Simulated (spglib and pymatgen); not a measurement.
CeIn₅Ir in P4/mmm

Space group P4/mmm (No. 123); a = b = 4.7037 Å, c = 7.5179 Å, α = β = γ = 90.00°

```csv
atom,site,symmetry,x,y,z
Ce,1a,4/mmm,0.0000,0.0000,0.0000
In,4i,2mm.,0.0000,0.5000,0.3038
In,1c,4/mmm,0.5000,0.5000,0.0000
Ir,1b,4/mmm,0.0000,0.0000,0.5000
```

### Question
Do the factor-group analysis of the Γ-point phonons.

### Answer
Point group 4/mmm, 7 atoms in the primitive cell, 21 modes. Γ = A1g + B1g + 2Eg + 4A2u + B2u + 5Eu. Acoustic: A2u + Eu. IR active: 3A2u + 4Eu. Raman active: A1g + B1g + 2Eg. Silent: B2u. (Labels as in phonopy's character tables, standard setting.)

Structure: Materials Project mp-20975, relaxed with DFT. Analysis: spglib and pymatgen, 0.01 Å.
